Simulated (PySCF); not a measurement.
Cartesian coordinates (Å):
```xyz
10

Zr     0.1142     0.1993     0.1111
O      0.1432    -1.7211    -0.2049
H     -0.0872    -2.6525    -0.0908
O      1.0798     0.8282     1.6801
H      1.2465     1.0136     2.6137
O     -1.7494     0.7596     0.2807
H     -2.5241     1.2573    -0.0143
N      0.9971     1.0793    -1.5190
H      1.0273     0.6947    -2.4703
H      1.4968     1.9760    -1.5248
```
Charge 0, spin multiplicity 1.

Problem. What HOMO, HOMO–LUMO gap, total energy, dipole moment and charge on the central atom (Mulliken) does TPSSh-D3(BJ)/def2-TZVP // PBE-D3(BJ)/def2-SVP in PySCF 2.14.0 give?

Solution. 
The HOMO is -6.17 eV. The HOMO–LUMO gap comes out as 5.89 eV, the total energy is -330.8457 Ha and the dipole moment comes out as 0.57 D. The charge on the central atom (Mulliken) comes out as 1.79 e.
